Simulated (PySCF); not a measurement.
Gas-phase reaction: InF3 + 2 H2 ⇌ InH + 3 HF

Computed with PySCF and rigid-rotor harmonic-oscillator thermochemistry at 1 bar. † marks an energy on the PBE0/def2-TZVP geometry and frequencies; other levels use their own. MP2 and CCSD(T) freeze the core. All species are closed-shell singlets. In: scalar-relativistic def2 core potential, no spin-orbit coupling. InH: computed as isolated molecules; such fragments, hydroxides, amides, oligomers or adducts are transient or little studied in the gas. MP2 isn't extrapolated to the basis-set limit; its ΔH°(298 K) is 172.8 kJ in def2-SVP and 118.1 kJ in def2-TZVPP. CCSD(T) isn't extrapolated to the basis-set limit; its ΔH°(298 K) is 135.6 kJ in def2-SVP and 111.4 kJ in def2-TZVPP. The harmonic model lacks anharmonicity and excited electronic states, which grow with temperature; levels with a mode under 35 cm⁻¹ are left out.

```tsv
level	ΔE electronic, kJ	ΔH°(298 K), kJ	ΔS°(298 K), J/K	ΔG°(1400 K), kJ
BLYP/def2-TZVP†	124	142	158	-62
CCSD(T)/def2-TZVPP†	94	111	158	-93
HF/def2-TZVP†	99	116	158	-88
MP2/def2-TZVPP†	100	118	158	-86
PBE/def2-SVP	145	161	155	-40
PBE/def2-TZVP†	124	141	158	-63
ωB97M-V/def2-TZVP†	128	146	158	-58
ωB97X-V/def2-TZVP†	150	168	158	-36
```
ΔH° is lowest at CCSD(T)/def2-TZVPP† and highest at ωB97X-V/def2-TZVP†. No reference value is set beside these.
